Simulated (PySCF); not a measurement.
Gas-phase reaction: 2 SnH₂Cl₂ + 3 O₂ = Sn₂O₂ + 2 H₂O₂ + 2 Cl₂

Energies from PySCF (xtb for GFN2), thermal terms from the rigid-rotor harmonic-oscillator model, ideal gas at 1 bar. † marks an energy on the PBE0/def2-TZVP geometry and frequencies; other levels use their own. MP2 freezes the core. Open shells (unrestricted): O₂ (multiplicity 3); the rest are closed-shell singlets. GFN2 has no spin-polarisation term. Sn: scalar-relativistic def2 core potential, no spin-orbit coupling. SnH₂Cl₂, Sn₂O₂: computed as isolated molecules; such fragments, hydroxides, amides, oligomers or adducts are transient or little studied in the gas. MP2 isn't extrapolated to the basis-set limit. Warning, point group unlike the PBE0 one: H₂O₂ (GFN2-xTB).

```json
[
 {"level": "GFN2-xTB", "ΔH°(298 K), kJ": "(withheld)"},
 {"level": "M06-2X/def2-TZVP†", "ΔH°(298 K), kJ": "-104"},
 {"level": "MP2/def2-SVP†", "ΔH°(298 K), kJ": "(withheld)"},
 {"level": "PBE0/def2-TZVP", "ΔH°(298 K), kJ": "(withheld)"},
 {"level": "r2SCAN/def2-TZVP†", "ΔH°(298 K), kJ": "-15"},
 {"level": "ωB97M-V/def2-TZVP†", "ΔH°(298 K), kJ": "-96"}
]
```

Problem. What belongs in the gaps?

Solution. 
- GFN2-xTB, ΔH°(298 K), kJ: -1066
- MP2/def2-SVP†, ΔH°(298 K), kJ: 46
- PBE0/def2-TZVP, ΔH°(298 K), kJ: -40
